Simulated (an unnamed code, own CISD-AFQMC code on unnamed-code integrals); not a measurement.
H2BFGe, SMILES `[BH2][Ge][F]` (lower singlet) (charge 0, multiplicity 1). This singlet lies 0.49 eV below the relaxed triplet at the level frozen-core CCSD(T)/cc-pVTZ // B3LYP-D3(BJ)/def2-TZVP (unnamed code).

Cartesian coordinates (Å):
SMILES: [BH2][Ge][F]
```xyz
5

B     -0.6917     0.0064     0.0881
Ge     1.2275    -0.2659     0.9711
F      1.9294     0.0726    -0.6461
H     -1.2708    -0.9006    -0.4305
H     -1.1945     1.0876     0.0174
```
Charge 0, multiplicity 1.

Frozen-core correlation energies in cc-pVDZ at a geometry from B3LYP-D3(BJ)/def2-TZVP, on an HF energy of -2200.59667 Ha (<S^2> = 0.00, restricted and unstable towards unrestricted orbitals). Wave-function levels are from the unnamed code, the walk from an own CISD-AFQMC code on the unnamed code integrals (time step 0.005/Ha, trial state from CCSD amplitudes, largest double 0.06).

| level | correlation energy (mHa) |
|---|---|
| MP2 | -357.2 |
| CCSD | -390.3 |
| CCSD(T) | -399.7 |

Task: What correlation energy does phaseless AFQMC give, and where does it lie among these levels?

Result: -400.9 ± 0.4 mHa (one standard error). AFQMC minus each level: MP2 -43.7 mHa, CCSD -10.7 mHa, CCSD(T) -1.3 mHa.
